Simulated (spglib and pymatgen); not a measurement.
```yaml
crystal:
  lattice:
    - [0.00000, 4.06289, 4.06289]
    - [4.06289, 0.00000, 4.06289]
    - [4.06289, 4.06289, 0.00000]
  atoms:
    - { symbol: Ba, position: [0.25000, 0.25000, 0.25000] }
    - { symbol: Ba, position: [0.75000, 0.75000, 0.75000] }
    - { symbol: Zn, position: [0.50000, 0.50000, 0.50000] }
    - { symbol: Os, position: [0.00000, 0.00000, 0.00000] }
    - { symbol: O, position: [0.76082, 0.23918, 0.23918] }
    - { symbol: O, position: [0.23918, 0.76082, 0.76082] }
    - { symbol: O, position: [0.23918, 0.76082, 0.23918] }
    - { symbol: O, position: [0.76082, 0.23918, 0.76082] }
    - { symbol: O, position: [0.23918, 0.23918, 0.76082] }
    - { symbol: O, position: [0.76082, 0.76082, 0.23918] }
```

**Question.** Give it as an XYZ file.

**Answer.** 
```xyz
10
Lattice="0.0000 4.0629 4.0629 4.0629 0.0000 4.0629 4.0629 4.0629 0.0000" Properties=species:S:1:pos:R:3 pbc="T T T"
Ba     2.0314     2.0314     2.0314
Ba     6.0943     6.0943     6.0943
Zn     4.0629     4.0629     4.0629
Os     0.0000     0.0000     0.0000
O      1.9435     4.0629     4.0629
O      6.1823     4.0629     4.0629
O      4.0629     1.9435     4.0629
O      4.0629     6.1823     4.0629
O      4.0629     4.0629     1.9435
O      4.0629     4.0629     6.1823
```

The structure is the DFT-relaxed one (GGA, GGA+U or r2SCAN) of Materials Project entry mp-1205691. Analysis: spglib and pymatgen, 0.01 Å.
